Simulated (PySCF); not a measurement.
Gas-phase reaction: GeCl3 + H = GeHCl3

Method: PySCF energies plus ideal-gas RRHO corrections (1 bar). † marks an energy on the PBE0/def2-TZVP geometry and frequencies; other levels use their own. 6-31G* has spherical d functions here. Open shells (unrestricted): GeCl3 (multiplicity 2), H (multiplicity 2); the rest are closed-shell singlets. Ge: all electrons, no relativistic terms. GeCl3: computed as isolated molecules; such fragments, hydroxides, amides, oligomers or adducts are transient or little studied in the gas.

PBE0/def2-TZVP gives ΔH°(298 K) = -319 kJ.

### Question
What do HF/6-31G*, LDA/def2-TZVP†, M06-2X/def2-TZVP† give?

### Answer
HF/6-31G*: -262 kJ; LDA/def2-TZVP†: -347 kJ; M06-2X/def2-TZVP†: -323 kJ. For scale, ΔH°(298 K) is -319 kJ at this level, -333 kJ at ωB97M-V/def2-TZVP†, and runs from -347 to -262 kJ over the 19 levels computed († marks an energy on the PBE0/def2-TZVP geometry).
